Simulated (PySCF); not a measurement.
Gas-phase reaction: 2 Ge(CH3)4 + C → 2 GeH3 + 3 C3H6 (cyclic)

Computed with PySCF and rigid-rotor harmonic-oscillator thermochemistry at 1 bar. † marks an energy on the PBE0/def2-TZVP geometry and frequencies. Open shells (unrestricted): C (multiplicity 3, electronic degeneracy 9), GeH3 (multiplicity 2); the rest are closed-shell singlets. Spin-orbit splitting is ignored; it lowers the true energy and changes the entropy of C. B3LYP is the form with VWN-RPA correlation. Ge: all electrons, no relativistic terms. GeH3: computed as isolated molecules; such fragments, hydroxides, amides, oligomers or adducts are transient or little studied in the gas. The harmonic model lacks anharmonicity and excited electronic states, which grow with temperature; levels with a mode under 35 cm⁻¹ are left out. Internal rotation in Ge(CH3)4 is treated as a harmonic vibration of one conformer, which makes the entropy rough.

ΔH° and ΔS° at 298 K: B3LYP/def2-TZVP† 50 kJ, 256 J/K; HF/def2-TZVP† 151 kJ, 256 J/K; M06-2X/def2-TZVP† 69 kJ, 256 J/K; PBE/def2-TZVP† 9 kJ, 256 J/K; r2SCAN/def2-TZVP† 71 kJ, 256 J/K.

Problem. With the heat capacities included, give log10 K (1 bar) at 500, 800, 1600, 2000, 2500 K from B3LYP/def2-TZVP†, HF/def2-TZVP†, M06-2X/def2-TZVP†, PBE/def2-TZVP†, r2SCAN/def2-TZVP†.

Solution. 
| T (K) | B3LYP/def2-TZVP† | HF/def2-TZVP† | M06-2X/def2-TZVP† | PBE/def2-TZVP† | r2SCAN/def2-TZVP† |
|---|---|---|---|---|---|
| 500 | 7.7 | -2.8 | 5.7 | 12.0 | 5.5 |
| 800 | 8.9 | 2.3 | 7.6 | 11.6 | 7.5 |
| 1600 | 9.2 | 5.9 | 8.5 | 10.5 | 8.5 |
| 2000 | 9.1 | 6.4 | 8.6 | 10.1 | 8.5 |
| 2500 | 8.9 | 6.8 | 8.5 | 9.7 | 8.4 |
